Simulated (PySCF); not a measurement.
Gas-phase reaction: 3 WF5OH + O3 = 3 WOF4 + 3 HOF

Method: PySCF energies (xtb for GFN2) plus ideal-gas RRHO corrections (1 bar). † marks an energy on the PBE0/def2-TZVP geometry and frequencies; other levels use their own. MP2 freezes the core. All species are closed-shell singlets. W: scalar-relativistic def2 core potential, no spin-orbit coupling. WF5OH: computed as isolated molecules; such fragments, hydroxides, amides, oligomers or adducts are transient or little studied in the gas. MP2 isn't extrapolated to the basis-set limit; its ΔH°(298 K) is 435.5 kJ in def2-SVP and 423.2 kJ in def2-TZVPP. The harmonic model lacks anharmonicity and excited electronic states, which grow with temperature; levels with a mode under 35 cm⁻¹ are left out. Strong static correlation: O3. Soft modes under 120 cm⁻¹ make the harmonic entropy rough for WF5OH, WOF4. Warning, point group unlike the PBE0 one: WF5OH (GFN2-xTB).

ΔH° and ΔS° at 298 K: GFN2-xTB 1233 kJ, 305 J/K; HF/def2-TZVP† 401 kJ, 274 J/K; M06-2X/def2-TZVP† 456 kJ, 274 J/K; MP2/def2-SVP† 435 kJ, 274 J/K; PBE/def2-SVP 583 kJ, 249 J/K.

### Question
With the heat capacities included, give log10 K (1 bar) at 500, 600, 1600, 2000, 2500 K from GFN2-xTB, HF/def2-TZVP†, M06-2X/def2-TZVP†, MP2/def2-SVP†, PBE/def2-SVP.

### Answer
```
T (K)  GFN2-xTB  HF/def2-TZVP†  M06-2X/def2-TZVP†  MP2/def2-SVP†  PBE/def2-SVP
-----  --------  -------------  -----------------  -------------  ------------
500      -113.1          -27.8              -33.5          -31.4         -48.1
600       -91.9          -21.0              -25.8          -24.0         -38.1
1600      -26.2           -0.6               -2.4           -1.8          -7.8
2000      -18.6            1.6                0.2            0.7          -4.4
2500      -12.5            3.3                2.2            2.6          -1.7
```
